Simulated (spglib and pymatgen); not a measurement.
**CeSi3Ru: one structure**

Space group I4mm (No. 107); a = 4.198 Å, b = 4.198 Å, c = 9.932 Å, α = 90.00°, β = 90.00°, γ = 90.00°

```tsv
atom	site	symmetry	x	y	z
Ce	2a	4mm	0.0000	0.0000	0.4240
Si	4b	2mm.	0.0000	0.5000	0.1575
Si	2a	4mm	0.0000	0.0000	0.0009
Ru	2a	4mm	0.0000	0.0000	0.7650
```

**Question.** List the strongest reflections for neutron radiation (λ = 1.5401 Å).

**Answer.** Simulated powder pattern, neutron, λ = 1.5401 Å (kinematic, ideal powder, no thermal factors, coherent scattering alone; the 30 strongest lines at most, above 1 %, up to 2θ = 90°):

| 2θ (°) | I/Imax (%) | hkl |
|---|---|---|
| 17.84 | 7.3 | (002) |
| 22.98 | 25 | (101) |
| 30.07 | 19 | (110) |
| 34.46 | 69 | (103) |
| 35.19 | 86 | (112) |
| 36.13 | 8.6 | (004) |
| 43.05 | 100 | (200) |
| 46.95 | 4.7 | (202) |
| 47.70 | 67 | (114) |
| 49.35 | 12 | (211) |
| 50.79 | 32 | (105) |
| 56.27 | 59 | (213) |
| 57.42 | 16 | (204) |
| 62.51 | 54 | (220) |
| 64.37 | 37 | (116) |
| 68.72 | 41 | (215) |
| 69.90 | 6.8 | (107) |
| 70.92 | 9.2 | (310) |
| 72.66 | 9.3 | (206) |
| 73.38 | 20 | (303) |
| 73.81 | 52 | (312) |
| 74.38 | 11 | (224) |
| 76.67 | 10 | (008) |
| 82.27 | 61 | (314) |
| 83.51 | 5.9 | (321) |
| 84.49 | 4.6 | (118) |
| 84.63 | 16 | (305) |
| 85.74 | 11 | (217) |
| 88.35 | 7.6 | (226) |
| 89.04 | 33 | (323) |

Coordinates from mp-13120 of the Materials Project (computed, not measured). By spglib and pymatgen, symprec 0.01 Å.
